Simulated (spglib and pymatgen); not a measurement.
## TbGaPd$_{2}$ in Pnma

Space group Pnma (No. 62); a = 7.3734 Å, b = 7.0816 Å, c = 5.5888 Å, α = β = γ = 90.00°

```json
[
 {"atom": "Tb", "site": "4c", "symmetry": ".m.", "x": "0.0309", "y": "0.2500", "z": "0.6454"},
 {"atom": "Ga", "site": "4c", "symmetry": ".m.", "x": "0.3836", "y": "0.2500", "z": "0.3553"},
 {"atom": "Pd", "site": "8d", "symmetry": "1", "x": "0.1823", "y": "0.0516", "z": "0.0884"}
]
```

Question: Describe the stacking of atomic layers parallel to (100) and the surface mesh of an ideal cut.

Answer: Surface mesh 5.589 Å × 7.082 Å, angle 90.0°, area 39.58 Å². The stacking repeats (up to a lateral shift) every 7.373 Å. Layers (atoms within 0.1 Å grouped), per mesh:

```
layer  height (Å)  atoms  gap to next (Å)
-----  ----------  -----  ---------------
1            0.00    Pd2             0.49
2            0.49     Ga             0.63
3            1.12     Tb             0.46
4            1.57     Tb             0.63
5            2.20     Ga             0.49
6            2.69    Pd2             1.00
7            3.69    Pd2             0.49
8            4.17     Ga             0.63
9            4.80     Tb             0.46
10           5.26     Tb             0.63
11           5.89     Ga             0.49
12           6.38    Pd2             1.00
```

The structure is the DFT-relaxed one (GGA, GGA+U or r2SCAN) of Materials Project entry mp-1188749. (spglib and pymatgen; tolerance 0.01 Å.)
